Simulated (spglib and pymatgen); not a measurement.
## Yb2Pt2Pb structure problem

Space group P4₂/mnm (No. 136); a = b = 7.725 Å, c = 7.524 Å, α = β = γ = 90.00°

```
atom  site  symmetry       x       y       z
----  ----  --------  ------  ------  ------
Yb      4f      m.2m  0.3253  0.3253  0.0000
Yb      4g      m.2m  0.3433  0.3433  0.5000
Pt      8j       ..m  0.1314  0.1314  0.2671
Pb      4d      -4..  0.0000  0.5000  0.2500
```

Q: Which reflections appear in the electron diffraction pattern down [110]?

A: one of each Friedel pair, out to 0.55 1/Å (kinematic intensities, thin crystal, no double diffraction; above 0.5 % of the strongest):

| hkl | g (1/Å) | d (Å) | I (%) |
|---|---|---|---|
| 1 -1 0 | 0.183 | 5.462 | 1.5 |
| 002 | 0.266 | 3.762 | 13 |
| 1 -1 2 | 0.323 | 3.098 | 3.9 |
| 1 -1 -2 | 0.323 | 3.098 | 3.9 |
| 2 -2 0 | 0.366 | 2.731 | 18 |
| 2 -2 1 | 0.390 | 2.567 | 1.1 |
| 2 -2 -1 | 0.390 | 2.567 | 1.1 |
| 1 -1 3 | 0.439 | 2.279 | 1.1 |
| 1 -1 -3 | 0.439 | 2.279 | 1.1 |
| 2 -2 2 | 0.452 | 2.210 | 2.3 |
| 2 -2 -2 | 0.452 | 2.210 | 2.3 |
| 004 | 0.532 | 1.881 | 100 |
| 2 -2 3 | 0.541 | 1.847 | 0.9 |
| 2 -2 -3 | 0.541 | 1.847 | 0.9 |
| 3 -3 0 | 0.549 | 1.821 | 16 |

The structure is the DFT-relaxed one (GGA, GGA+U or r2SCAN) of Materials Project entry mp-630862. By spglib and pymatgen, symprec 0.01 Å.
